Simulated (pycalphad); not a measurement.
An equivalent pycalphad script:

```python
from pycalphad import Database, equilibrium, calculate, variables as v
import numpy as np
db = Database('COST507.tdb')
comps = ['LI', 'MG', 'VA']
phases = ['BCC_A2', 'HCP_A3', 'LIQUID']
eq = equilibrium(db, comps, phases, {v.X('MG'): 0.0167, v.T: np.arange(600, 299, -10), v.P: 101325, v.N: 1}, output=['HM', 'SM'])
```

All values are pycalphad results on the COST 507 light-alloy database (1999) (1 atm), not direct measurements. The data set is of 1999 and partly superseded. Phase fractions are per mole of atoms.

Results at three of the temperatures:

```
T = 600.00 K, P = 101325 Pa, N = 1 mol of atoms
G = -22157 J/mol, H = 11484 J/mol, S = 56.07 J/(mol K)  (SER reference)
chemical potentials (J/mol): Li -21727, Mg -47478
phase             fraction      x(Li)      x(Mg)
LIQUID              1.0000     0.9833     0.0167
```

```
T = 530.00 K, P = 101325 Pa, N = 1 mol of atoms
G = -18358 J/mol, H = 9405 J/mol, S = 52.38 J/(mol K)  (SER reference)
chemical potentials (J/mol): Li -17967, Mg -41394
phase             fraction      x(Li)      x(Mg)
LIQUID              1.0000     0.9833     0.0167
```

```
T = 370.00 K, P = 101325 Pa, N = 1 mol of atoms
G = -11377 J/mol, H = 1693 J/mol, S = 35.32 J/(mol K)  (SER reference)
chemical potentials (J/mol): Li -11028, Mg -31907
phase             fraction      x(Li)      x(Mg)
BCC_A2              1.0000     0.9833     0.0167
```

Changes of the phase set, refined by bisection:

```csv
T (°C),phases above,phases below
189.8,LIQUID,BCC_A2 + LIQUID
185.0,BCC_A2 + LIQUID,BCC_A2
```

BCC_A2 is bcc.
